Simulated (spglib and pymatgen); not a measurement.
Space group I4/mmm (No. 139); a = b = 4.0065 Å, c = 9.6730 Å, α = β = γ = 90.00°

| atom | site | symmetry | x | y | z |
|---|---|---|---|---|---|
| Ca | 2a | 4/mmm | 0.0000 | 0.0000 | 0.0000 |
| Cu | 4d | -4m2 | 0.0000 | 0.5000 | 0.2500 |
| P | 4e | 4mm | 0.0000 | 0.0000 | 0.3812 |

### Question
Which lines does a powder of this crystal give with Cu Kα radiation (λ = 1.54184 Å)?

### Answer
Simulated powder pattern, Cu Kα, λ = 1.54184 Å (kinematic, ideal powder, no thermal factors, no anomalous dispersion; the 30 strongest lines at most, above 1 %, up to 2θ = 90°):

```
2θ (°)  d (Å)  I/Imax (%)    hkl
------  -----  ----------  -----
18.34   4.836          34  (002)
31.58   2.833         2.6  (110)
35.75   2.512          20  (103)
36.77   2.445         100  (112)
37.18   2.418          10  (004)
45.27   2.003          45  (200)
49.23   1.851          10  (202)
49.56   1.839          29  (114)
52.53   1.742         8.1  (105)
57.13   1.612         2.4  (006)
58.97   1.566         8.3  (213)
59.96   1.543         9.1  (204)
65.95   1.417          14  (220)
66.76   1.401          12  (116)
69.10   1.359         3.5  (222)
71.81   1.315         6.0  (215)
75.73   1.256         3.8  (206)
77.34   1.234         1.8  (303)
77.95   1.226          19  (312)
78.21   1.222         3.7  (224)
79.22   1.209         3.8  (008)
86.78   1.122          11  (314)
89.09   1.099         1.8  (305)
```

Structure: Materials Project mp-7422, relaxed with DFT. By spglib and pymatgen, symprec 0.01 Å.
